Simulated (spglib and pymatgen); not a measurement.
**NaCa$_{3}$IrO$_{6}$: a form to analyse**

Here is the system:

```yaml
crystal:
  lattice:
    - [4.66362, 2.69255, 3.75766]
    - [-4.66362, 2.69255, 3.75766]
    - [0.00000, -5.38509, 3.75766]
  atoms:
    - { symbol: Na, position: [0.25000, 0.25000, 0.25000] }
    - { symbol: Na, position: [0.75000, 0.75000, 0.75000] }
    - { symbol: Ca, position: [0.10452, 0.39548, 0.75000] }
    - { symbol: Ca, position: [0.89547, 0.60452, 0.25000] }
    - { symbol: Ca, position: [0.75000, 0.10452, 0.39548] }
    - { symbol: Ca, position: [0.25000, 0.89547, 0.60452] }
    - { symbol: Ca, position: [0.39548, 0.75000, 0.10452] }
    - { symbol: Ca, position: [0.60452, 0.25000, 0.89548] }
    - { symbol: Ir, position: [0.50000, 0.50000, 0.50000] }
    - { symbol: Ir, position: [0.00000, 0.00000, 0.00000] }
    - { symbol: O, position: [0.20852, 0.55813, 0.43212] }
    - { symbol: O, position: [0.79148, 0.44187, 0.56788] }
    - { symbol: O, position: [0.43212, 0.20852, 0.55813] }
    - { symbol: O, position: [0.56788, 0.79148, 0.44187] }
    - { symbol: O, position: [0.55813, 0.43212, 0.20852] }
    - { symbol: O, position: [0.44187, 0.56788, 0.79148] }
    - { symbol: O, position: [0.06788, 0.94187, 0.29148] }
    - { symbol: O, position: [0.93212, 0.05813, 0.70852] }
    - { symbol: O, position: [0.94187, 0.29148, 0.06788] }
    - { symbol: O, position: [0.05813, 0.70852, 0.93212] }
    - { symbol: O, position: [0.29148, 0.06788, 0.94187] }
    - { symbol: O, position: [0.70852, 0.93212, 0.05813] }
```

Task: Reduce this cell to its standard setting and name the space group.

Result: Trigonal, point group -3m, Pearson symbol hR22; the primitive cell holds 22 atoms. Sites, in one of the equivalent choices of origin:

Space group R-3c, hexagonal axes (No. 167); a = 9.327 Å, b = 9.327 Å, c = 11.273 Å, α = 90.00°, β = 90.00°, γ = 120.00°

```csv
atom,site,symmetry,x,y,z
Na,6a,32,0.0000,0.0000,0.2500
Ca,18e,.2,0.3545,0.3545,0.2500
Ir,6b,-3.,0.0000,0.0000,0.0000
O,36f,1,0.1911,0.1585,0.1004
```

Coordinates from mp-14563 of the Materials Project (computed, not measured). Analysis: spglib and pymatgen, 0.01 Å.
